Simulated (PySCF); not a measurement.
Gas-phase reaction: BF3.NH3 ⇌ BF3 + H + NH2

Energies from PySCF, thermal terms from the rigid-rotor harmonic-oscillator model, ideal gas at 1 bar. † marks an energy on the PBE0/def2-TZVP geometry and frequencies; other levels use their own. MP2 freezes the core. 6-31G* has spherical d functions here. Open shells (unrestricted): H (multiplicity 2), NH2 (multiplicity 2); the rest are closed-shell singlets. B3LYP is the form with VWN-RPA correlation. Adducts (BF3.NH3) have no counterpoise correction, and HF, PBE, BLYP, B3LYP and PBE0 lack dispersion. BF3.NH3: computed as isolated molecules; such fragments, hydroxides, amides, oligomers or adducts are transient or little studied in the gas. MP2 isn't extrapolated to the basis-set limit; its ΔH°(298 K) is 525.9 kJ in def2-SVP and 532.5 kJ in def2-TZVPP. The harmonic model lacks anharmonicity and excited electronic states, which grow with temperature; levels with a mode under 35 cm⁻¹ are left out. Internal rotation in BF3.NH3 is treated as a harmonic vibration of one conformer, which makes the entropy rough.

ΔH° and ΔS° at 298 K: B3LYP/6-31G* 510 kJ, 262 J/K; BLYP/def2-TZVP† 492 kJ, 263 J/K; HF/6-31G* 376 kJ, 265 J/K; MP2/def2-TZVPP† 533 kJ, 263 J/K.

### Question
With the heat capacities included, give log10 K (1 bar) at 600, 1000, 1200, 1400, 2000 K from B3LYP/6-31G*, BLYP/def2-TZVP†, HF/6-31G*, MP2/def2-TZVPP†.

### Answer
```json
[
 {"T (K)": "600", "B3LYP/6-31G*": "-30.6", "BLYP/def2-TZVP†": "-28.9", "HF/6-31G*": "-18.8", "MP2/def2-TZVPP†": "-32.5"},
 {"T (K)": "1000", "B3LYP/6-31G*": "-12.7", "BLYP/def2-TZVP†": "-11.7", "HF/6-31G*": "-5.6", "MP2/def2-TZVPP†": "-13.9"},
 {"T (K)": "1200", "B3LYP/6-31G*": "-8.3", "BLYP/def2-TZVP†": "-7.4", "HF/6-31G*": "-2.3", "MP2/def2-TZVPP†": "-9.2"},
 {"T (K)": "1400", "B3LYP/6-31G*": "-5.1", "BLYP/def2-TZVP†": "-4.4", "HF/6-31G*": "0.1", "MP2/def2-TZVPP†": "-5.9"},
 {"T (K)": "2000", "B3LYP/6-31G*": "0.5", "BLYP/def2-TZVP†": "1.1", "HF/6-31G*": "4.2", "MP2/def2-TZVPP†": "0.0"}
]
```
